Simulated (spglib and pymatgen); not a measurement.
## Ba$_{2}$ZrO$_{4}$ structure problem

Space group I4/mmm (No. 139); a = b = 4.204 Å, c = 13.557 Å, α = β = γ = 90.00°

```tsv
atom	site	symmetry	x	y	z
Ba	4e	4mm	0.0000	0.0000	0.3528
Zr	2a	4/mmm	0.0000	0.0000	0.0000
O	4e	4mm	0.0000	0.0000	0.1564
O	4c	mmm.	0.0000	0.5000	0.0000
```

### Question
Compute the powder pattern for neutron radiation (λ = 1.5401 Å).

### Answer
Simulated powder pattern, neutron, λ = 1.5401 Å (kinematic, ideal powder, no thermal factors, coherent scattering alone; the 30 strongest lines at most, above 1 %, up to 2θ = 90°):

```csv
2θ (°),d (Å),I/Imax (%),hkl
13.05,6.778,39,(002)
22.12,4.015,24,(101)
28.98,3.078,6.9,(103)
30.03,2.972,35,(110)
32.86,2.722,27,(112)
39.51,2.278,15,(105)
39.85,2.259,48,(006)
40.31,2.235,62,(114)
42.99,2.102,100,(200)
45.11,2.007,15,(202)
48.86,1.862,11,(211)
50.69,1.799,18,(116)
54.06,1.695,11,(008)
59.80,1.545,15,(215)
60.05,1.539,96,(206)
62.42,1.486,54,(220)
64.07,1.452,8.5,(222)
69.62,1.349,5.3,(217)
70.80,1.329,17,(310)
71.43,1.319,30,(208)
72.36,1.304,15,(312)
76.43,1.245,5.4,(305)
76.66,1.242,69,(226)
76.96,1.237,45,(314)
77.26,1.233,32,(1 1 10)
81.25,1.183,7.3,(1 0 11)
83.05,1.162,5.2,(321)
84.46,1.146,17,(316)
85.94,1.130,8.8,(0 0 12)
87.13,1.117,24,(228)
```

Coordinates from mp-8335 of the Materials Project (computed, not measured). Worked out with spglib and pymatgen to 0.01 Å.
